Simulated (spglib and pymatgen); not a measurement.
Space group Cmcm (No. 63); a = 6.4467 Å, b = 14.3110 Å, c = 6.1247 Å, α = β = γ = 90.00°

```json
[
 {"atom": "K", "site": "4c", "symmetry": "m2m", "x": "0.0000", "y": "0.4195", "z": "0.2500"},
 {"atom": "K", "site": "4c", "symmetry": "m2m", "x": "0.0000", "y": "0.2030", "z": "0.7500"},
 {"atom": "As", "site": "8g", "symmetry": "..m", "x": "0.1884", "y": "0.1105", "z": "0.2500"},
 {"atom": "Pt", "site": "4a", "symmetry": "2/m..", "x": "0.0000", "y": "0.0000", "z": "0.0000"}
]
```

All K atoms are moved by 0.15 Å along [010], the rest is kept.

**Question.** Which space group has the crystal after this change?

**Answer.** Orthorhombic, point group mm2 (order 4, from 8), Pearson symbol oS20. (No energy is implied.) Sites in one of the equivalent settings:

Space group Amm2 (No. 38); a = 6.1247 Å, b = 6.4467 Å, c = 14.3110 Å, α = β = γ = 90.00°

```
atom  site  symmetry       x       y       z
----  ----  --------  ------  ------  ------
K       2a       mm2  0.0000  0.0000  0.4300
K       2b       mm2  0.5000  0.5000  0.0910
K       2a       mm2  0.0000  0.0000  0.8075
K       2b       mm2  0.5000  0.5000  0.7134
As      4d       m..  0.0000  0.1884  0.1105
As      4e       m..  0.5000  0.3116  0.3895
Pt      4c       .m.  0.2500  0.0000  0.0000
```

Coordinates from mp-1079513 of the Materials Project (computed, not measured). By spglib and pymatgen, symprec 0.01 Å.
